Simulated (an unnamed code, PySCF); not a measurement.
Breaking a bond: NaH, singlet.

Levels of theory: UHF/cc-pVQZ (unnamed code); RHF/cc-pVQZ (unnamed code); UKS-CAM-B3LYP = unnamed code with unrestricted CAM-B3LYP/cc-pVQZ; RKS-CAM-B3LYP = restricted CAM-B3LYP/cc-pVQZ (unnamed code); UKS-B3LYP = unrestricted B3LYP/cc-pVQZ run with the unnamed code; RKS-B3LYP = restricted B3LYP/cc-pVQZ (unnamed code); UKS-PBE = unrestricted PBE/cc-pVQZ run with the unnamed code; RKS-PBE = restricted PBE/cc-pVQZ (unnamed code); UKS-B3LYP/6-31G* = unrestricted B3LYP/6-31G*, spherical d (PySCF); RKS-B3LYP/6-31G* = restricted B3LYP/6-31G*, spherical d (PySCF); UKS-LDA (SVWN5)/6-31G* = unrestricted LDA (SVWN5)/6-31G*, spherical d (PySCF 2.14.0); RKS-LDA (SVWN5)/6-31G* = restricted LDA (SVWN5)/6-31G*, spherical d (PySCF); UKS-M06-2X/6-31G* = PySCF 2.14.0 with unrestricted M06-2X/6-31G*, spherical d; RKS-M06-2X/6-31G* = restricted M06-2X/6-31G*, spherical d in PySCF 2.14.0.

Scanned distances (Å): 1.42, 1.51, 1.63, 1.69, 1.77, 1.80, 1.89, 1.95, 2.02, 2.05, 2.23, 2.37, 2.56, 2.86, 3.12, 3.45, 3.78, 4.21, 4.64, 5.18, 5.63, 6.67, 7.55.

Question: Where does the unrestricted solution first break spin symmetry (<S²> of 0.01 or more)?

Answer: UHF: between 2.23 and 2.37 Å; UKS-CAM-B3LYP: between 2.56 and 2.86 Å; UKS-B3LYP: between 2.56 and 2.86 Å; UKS-PBE: between 2.86 and 3.12 Å; UKS-B3LYP/6-31G*: between 2.56 and 2.86 Å; UKS-LDA (SVWN5)/6-31G*: between 2.86 and 3.12 Å; UKS-M06-2X/6-31G*: between 3.12 and 3.45 Å.

| R / Å | <S²> UHF | E(RHF) − E(UHF) / mEh | <S²> UKS-CAM-B3LYP | E(RKS-CAM-B3LYP) − E(UKS-CAM-B3LYP) / mEh | <S²> UKS-B3LYP | E(RKS-B3LYP) − E(UKS-B3LYP) / mEh | <S²> UKS-PBE | E(RKS-PBE) − E(UKS-PBE) / mEh | <S²> UKS-B3LYP/6-31G* | E(RKS-B3LYP/6-31G*) − E(UKS-B3LYP/6-31G*) / mEh | <S²> UKS-LDA (SVWN5)/6-31G* | E(RKS-LDA (SVWN5)/6-31G*) − E(UKS-LDA (SVWN5)/6-31G*) / mEh | <S²> UKS-M06-2X/6-31G* | E(RKS-M06-2X/6-31G*) − E(UKS-M06-2X/6-31G*) / mEh |
|---|---|---|---|---|---|---|---|---|---|---|---|---|---|---|
| 1.42 | 0.00 | 0.0 | 0.00 | 0.0 | 0.00 | 0.0 | 0.00 | 0.0 | 0.00 | 0.0 | 0.00 | 0.0 | 0.00 | 0.0 |
| 1.51 | 0.00 | 0.0 | 0.00 | 0.0 | 0.00 | 0.0 | 0.00 | 0.0 | 0.00 | 0.0 | 0.00 | 0.0 | 0.00 | 0.0 |
| 1.63 | 0.00 | 0.0 | 0.00 | 0.0 | 0.00 | 0.0 | 0.00 | 0.0 | 0.00 | 0.0 | 0.00 | 0.0 | 0.00 | 0.0 |
| 1.69 | 0.00 | 0.0 | 0.00 | 0.0 | 0.00 | 0.0 | 0.00 | 0.0 | 0.00 | 0.0 | 0.00 | 0.0 | 0.00 | 0.0 |
| 1.77 | 0.00 | 0.0 | 0.00 | 0.0 | 0.00 | 0.0 | 0.00 | 0.0 | 0.00 | 0.0 | 0.00 | 0.0 | 0.00 | 0.0 |
| 1.80 | 0.00 | 0.0 | 0.00 | 0.0 | 0.00 | 0.0 | 0.00 | 0.0 | 0.00 | 0.0 | 0.00 | 0.0 | 0.00 | 0.0 |
| 1.89 | 0.00 | 0.0 | 0.00 | 0.0 | 0.00 | 0.0 | 0.00 | 0.0 | 0.00 | 0.0 | 0.00 | 0.0 | 0.00 | 0.0 |
| 1.95 | 0.00 | 0.0 | 0.00 | 0.0 | 0.00 | 0.0 | 0.00 | 0.0 | 0.00 | 0.0 | 0.00 | 0.0 | 0.00 | 0.0 |
| 2.02 | 0.00 | 0.0 | 0.00 | 0.0 | 0.00 | 0.0 | 0.00 | 0.0 | 0.00 | 0.0 | 0.00 | 0.0 | 0.00 | 0.0 |
| 2.05 | 0.00 | 0.0 | 0.00 | 0.0 | 0.00 | 0.0 | 0.00 | 0.0 | 0.00 | 0.0 | 0.00 | 0.0 | 0.00 | 0.0 |
| 2.23 | 0.00 | 0.0 | 0.00 | 0.0 | 0.00 | 0.0 | 0.00 | 0.0 | 0.00 | 0.0 | 0.00 | 0.0 | 0.00 | 0.0 |
| 2.37 | 0.13 | 0.2 | 0.00 | 0.0 | 0.00 | 0.0 | 0.00 | 0.0 | 0.00 | 0.0 | 0.00 | 0.0 | 0.00 | 0.0 |
| 2.56 | 0.43 | 2.5 | 0.00 | 0.0 | 0.00 | 0.0 | 0.00 | 0.0 | 0.00 | 0.0 | 0.00 | 0.0 | 0.00 | 0.0 |
| 2.86 | 0.70 | 10.2 | 0.09 | 0.1 | 0.09 | 0.1 | 0.00 | 0.0 | 0.13 | 0.2 | 0.00 | 0.0 | 0.00 | 0.0 |
| 3.12 | 0.82 | 19.0 | 0.35 | 2.0 | 0.30 | 1.6 | 0.21 | 0.6 | 0.35 | 2.1 | 0.17 | 0.4 | 0.00 | 0.0 |
| 3.45 | 0.91 | 31.0 | 0.57 | 6.8 | 0.49 | 4.9 | 0.42 | 2.7 | 0.54 | 6.1 | 0.41 | 2.5 | 0.64 | 5.3 |
| 3.78 | 0.95 | 42.7 | 0.72 | 12.7 | 0.62 | 8.9 | 0.56 | 5.6 | 0.67 | 11.0 | 0.57 | 5.7 | 0.82 | 13.3 |
| 4.21 | 0.98 | 56.7 | 0.84 | 21.0 | 0.73 | 14.1 | 0.70 | 9.6 | 0.79 | 17.6 | 0.71 | 10.2 | 0.94 | 24.8 |
| 4.64 | 0.99 | 68.8 | 0.92 | 29.1 | 0.80 | 18.8 | 0.78 | 13.3 | 0.86 | 23.6 | 0.80 | 14.5 | 0.00 | — |
| 5.18 | 1.00 | 81.6 | 0.98 | 38.1 | 0.86 | 23.6 | 0.87 | 17.2 | 0.93 | 30.2 | 0.87 | 19.1 | — | — |
| 5.63 | 1.00 | 90.4 | 0.99 | 44.4 | 0.90 | 26.9 | 1.00 | 20.4 | 0.98 | 34.8 | 0.91 | 22.1 | 1.00 | — |
| 6.67 | 1.00 | 105.8 | 1.00 | 55.1 | 1.00 | 32.3 | 1.00 | 25.2 | 1.00 | 42.1 | 0.96 | 26.5 | 1.00 | — |
| 7.55 | 1.00 | 114.7 | 1.00 | 60.9 | 1.00 | 35.5 | 1.00 | 27.3 | 1.00 | 45.3 | 1.00 | 28.4 | 1.00 | — |

A dash means that the run gave no value there, or that the column was ended at a point which the program doubted or which failed a test of continuity chosen for this set; such a test can also cut sound points.
